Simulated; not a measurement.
# (GaN)2(MgO)2 [0001] superlattice, started as wurtzite: phonons and vibrational spectra, part 4 of 4

How does (GaN)2(MgO)2 [0001] superlattice, started as wurtzite vibrate, and is this structure a minimum?

DFT LDA, scalar-relativistic, plane waves, PAW.

So far. Step 4 (Tight relaxation): The largest force component left is 0.35 meV/Å and the pressure is 0.000 GPa, within the tolerances set. The cell now holds 10.92 Å³/atom. The relaxed cell has a = 3.400, c = 8.727 Å (conventional setting).

The structure was built from a prototype and need not be the compound's stable phase.

## (5) Modes at Γ (continued)

Activity x (w_L - w)^4 (n + 1)/w, 532 nm, 300 K; the tensors are static ones, while 532 nm light lies above the computed direct gap, where resonance would change the heights; modes without the macroscopic field alone. Lines of the Raman spectrum (strongest = 100):

```tsv
position (cm⁻¹)	label	relative intensity
139	E	2.4
181	E	1.1
208	A1	6.7
251	E	1.4
288	A1	7.4
331	A1	1.1
422	E	2.9
436	A1	3.4
458	E	0.2
516	A1	44
540	E	0.2
659	A1	100
669	E	4.2
718	A1	3.7
```

Static second-order susceptibility (pm/V), twice the coefficient d of second-harmonic generation. Second order susceptibility, by row:

```tsv
field along	xx	yy	zz	yz	xz	xy
x	0	0	0	0	3.74	-7.97
y	-7.97	7.97	0	3.74	0	0
z	3.74	3.74	-17.15	0	0	0
```

Before it was imposed, the acoustic sum rule was missed by 1.7e-4 eV/Å² and the charge sum rule by 0.018 e. Small misses are needed for a sound result but don't prove that mesh and cutoff are converged. The lowest optical mode is real, 139 cm⁻¹.

The log warns of the k mesh: “the force constants stand on the 9×9×4 k-mesh, whose period is 12.83 times the interband length at k = (0.0000, 0.0000, 0.0000), direct gap 1.253 eV, under 14: take them and everything formed from them as unconverged”.

## (6) Isotope substitution, element Ga, natural mass 69.723 amu

An isotope changes the mass and not the force constants, so no new electronic calculation is needed; the shifts show which modes move this element.

The same force constants with the mass of Ga changed from 69.723 to 70.925 u (phonopy, no LO-TO term). Both lists are sorted by frequency; levels can cross, so a row need not hold one and the same mode. Modes under 3 cm⁻¹ are left out. Isotope shifts, by row:

```tsv
q	rank	natural mass (cm⁻¹)	changed mass (cm⁻¹)
0 0 0	4	139.3	138.3
0 0 0	5	139.3	138.3
0 0 0	6	180.7	180.3
0 0 0	7	180.7	180.3
0 0 0	8	207.9	207.3
0 0 0	9	250.8	250.6
0 0 0	10	250.8	250.6
0 0 0	11	287.7	286.5
0 0 0	12	330.7	329.5
0 0 0	13	422.4	421.9
0 0 0	14	422.4	421.9
0 0 0	15	435.5	435.3
0 0 0	16	457.6	457.3
0 0 0	17	457.6	457.3
0 0 0	18	515.6	515.6
0 0 0	19	539.8	539.8
0 0 0	20	539.8	539.8
0 0 0	21	659	658.5
0 0 0	22	668.9	668.9
0 0 0	23	668.9	668.9
0 0 0	24	717.6	717.3
```

A mode of this element alone would shift by -0.85 %. The highest zone-centre frequency without the field goes from 717.6 to 717.3 cm⁻¹ (-0.0 %). The product of the frequency ratios over all optical modes at Γ is 0.964; the product rule, (m/m′)^(3k/2) (M′/M)^(3/2) with k = 2 such atoms and M the mass of the cell, gives 0.964.

## (7) Isotope substitution, element Mg, natural mass 24.305 amu

The same for Mg, from 24.30 to 25.98 u.

A mode of this element alone would shift by -3.28 %. The highest zone-centre frequency without the field goes from 717.6 to 717.1 cm⁻¹ (-0.1 %). The product of the frequency ratios over all optical modes at Γ is 0.835; the product rule, (m/m′)^(3k/2) (M′/M)^(3/2) with k = 2 such atoms and M the mass of the cell, gives 0.835.

## (8) Another isotope, element N, natural mass 14.007 amu

The same for N, from 14.01 to 15.00 u.

The same force constants with the mass of N changed from 14.007 to 15.000 u (phonopy, no LO-TO term). Both lists are sorted by frequency; levels can cross, so a row need not hold one and the same mode. Modes under 3 cm⁻¹ are left out. Isotope shifts, by row:

```tsv
q	rank	natural mass (cm⁻¹)	changed mass (cm⁻¹)
0 0 0	4	139.3	139.1
0 0 0	5	139.3	139.1
0 0 0	6	180.7	179.7
0 0 0	7	180.7	179.7
0 0 0	8	207.9	207.7
0 0 0	9	250.8	249.5
0 0 0	10	250.8	249.5
0 0 0	11	287.7	287.4
0 0 0	12	330.7	329.9
0 0 0	13	422.4	413
0 0 0	14	422.4	413
0 0 0	15	435.5	434.2
0 0 0	16	457.6	454.3
0 0 0	17	457.6	454.3
0 0 0	18	515.6	515.1
0 0 0	19	539.8	539.8
0 0 0	20	539.8	539.8
0 0 0	21	659	642.2
0 0 0	22	668.9	654.4
0 0 0	23	668.9	654.4
0 0 0	24	717.6	695.9
```

A mode of this element alone would shift by -3.37 %. The highest zone-centre frequency without the field goes from 717.6 to 695.9 cm⁻¹ (-3.0 %). The product of the frequency ratios over all optical modes at Γ is 0.824; the product rule, (m/m′)^(3k/2) (M′/M)^(3/2) with k = 2 such atoms and M the mass of the cell, gives 0.824.

## (9) Isotope substitution, element O, natural mass 15.999 amu

The same for O, from 16.00 to 18.00 u.

The same force constants with the mass of O changed from 15.999 to 17.999 u (phonopy, no LO-TO term). Both lists are sorted by frequency; levels can cross, so a row need not hold one and the same mode. Modes under 3 cm⁻¹ are left out. Isotope shifts, by row:

```tsv
q	rank	natural mass (cm⁻¹)	changed mass (cm⁻¹)
0 0 0	4	139.3	138.7
0 0 0	5	139.3	138.7
0 0 0	6	180.7	179.7
0 0 0	7	180.7	179.7
0 0 0	8	207.9	204.5
0 0 0	9	250.8	248.3
0 0 0	10	250.8	248.3
0 0 0	11	287.7	287.6
0 0 0	12	330.7	325.9
0 0 0	13	422.4	413.4
0 0 0	14	422.4	413.4
0 0 0	15	435.5	428.6
0 0 0	16	457.6	445.1
0 0 0	17	457.6	445.1
0 0 0	18	515.6	488.4
0 0 0	19	539.8	518.5
0 0 0	20	539.8	518.5
0 0 0	21	659	654.4
0 0 0	22	668.9	668.9
0 0 0	23	668.9	668.9
0 0 0	24	717.6	716.8
```

A mode of this element alone would shift by -5.72 %. The highest zone-centre frequency without the field goes from 717.6 to 716.8 cm⁻¹ (-0.1 %). The product of the frequency ratios over all optical modes at Γ is 0.719; the product rule, (m/m′)^(3k/2) (M′/M)^(3/2) with k = 2 such atoms and M the mass of the cell, gives 0.719.

## (10) Summary of results

```json
{
 "space group after relaxation (within 0.01 Å)": "P3m1",
 "volume per atom": "10.9 Å³",
 "gap on the k-mesh": "1.25 eV",
 "highest optical mode at the zone centre (no LO-TO term)": "718 cm⁻¹",
 "top of the zone-centre spectrum with the field": "749 cm⁻¹",
 "lowest optical zone-centre mode": "139 cm⁻¹",
 "mean high-frequency dielectric constant": "4.89",
 "mean static dielectric constant": "12.3",
 "largest Born charge (third of the trace)": "2.95 e",
 "imaginary modes at Γ (the only wavevector solved)": "none"
}
```

**Reading.** The structure is stable against zone-centre distortions, since no mode there is imaginary; runs at other wavevectors are not part of this account. Without the field, the optical modes at Γ span 139 to 718 cm⁻¹. The dispersion is not part of this account. The highest mode in this list at Γ, 717.6 cm⁻¹, is mostly motion of N (90 % of the kinetic energy). With the macroscopic field of the longitudinal modes the top of the zone-centre spectrum lies at 749 cm⁻¹, against 718 cm⁻¹ without it. Lattice motion raises the mean dielectric constant from 4.891 to 12.29. The strongest infrared line is at 422 cm⁻¹. Averaged over orientations, the strongest Raman line at 532 nm and 300 K is at 659 cm⁻¹, among the modes without the field; their longitudinal partners can be Raman active too. The tensors are the static, non-resonant ones, while 532 nm light (2.33 eV) lies above the computed gap. With the field response the log warns that the k mesh is coarse for the force constants too, so the frequencies may not be converged. The starting cell was built on a prototype and not taken from a measurement, so the phase need not exist. These are harmonic frequencies at zero temperature: anharmonic shifts, linewidths and thermal expansion are left out.

Measured cost of this study's runs, whether or not they are used above (LDA, MgGaNO, 8 atoms, cutoff 420 eV), all on 4 threads of Arm Neoverse V2, shared host:

| run | k-mesh | runs | wall time |
| --- | --- | --- | --- |
| SCF | 6×6×2 | 1 | 1.4 s |
| cell relaxation | 9×9×2 | 1 | 40 s |
| cell relaxation | 9×9×4 | 2 | 13 s each |
| DFPT phonons and Raman tensors | 9×9×4 | 1 | 14 min |

[Logs are printed without paths, hosts, clocks, repeated set-up lines and the standing remarks that a program may print on its own settings, such as how far it seeks lower states.]

[Hosts, paths, dates, database ids (printed as entryN), source tags and the programs' standing remarks are cut or masked in the printed files.]
